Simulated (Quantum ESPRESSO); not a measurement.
## KRb₂ScF₆: field gradients at the nuclei

```
KRb2ScF6
1.0
    0.00000     4.59944     4.59944
    4.59944     0.00000     4.59944
    4.59944     4.59944     0.00000
K Rb Sc F
1 2 1 6
Cartesian
  4.59944   4.59944   4.59944
  6.89916   6.89916   6.89916
  2.29972   2.29972   2.29972
  0.00000   0.00000   0.00000
  2.03672   4.59944   4.59944
  7.16216   4.59944   4.59944
  4.59944   2.03672   4.59944
  4.59944   7.16216   4.59944
  4.59944   4.59944   2.03672
  4.59944   4.59944   7.16216
```
The cell comes from the Materials Project (a computed structure). It is KRb2ScF6 in Fm-3m; whether this form has been observed was not checked. Stability against distortions was not tested. The run has no spin polarisation.

Principal values are ordered |Vxx| ≤ |Vyy| ≤ |Vzz|, η = (Vxx − Vyy)/Vzz, and C_Q = eQVzz/h is given by its size. Cores are frozen. Against all-electron runs on small test molecules, this scheme's |Vzz| missed by −6 to +4 % (−29 % in KF) on F.

Quadrupole moments taken as inputs (sizes, barn, from the tables of PySCF and pymatgen): ³⁹K 0.0585, ⁸⁵Rb 0.276, ⁴⁵Sc 0.22.

What do the calculations give at each independent site (field gradients by PBE PAW (JTH datasets; density from pw.x of a modified build of Quantum ESPRESSO, gradients reconstructed from it by a script), 22.5 Ha, k-mesh 4×4×4 through Γ)?


```csv
site,site symmetry,Vzz (a.u.),η_Q,∣C_Q∣ (MHz)
K (atom 1),m-3m,0,–,0 (³⁹K)
"Rb (atoms 2, 3)",-43m,0,–,0 (⁸⁵Rb)
Sc (atom 4),m-3m,0,–,0 (⁴⁵Sc)
"F (atoms 5, 6, 7, 8, 9, 10)",4mm,0.176,0.00,–
```
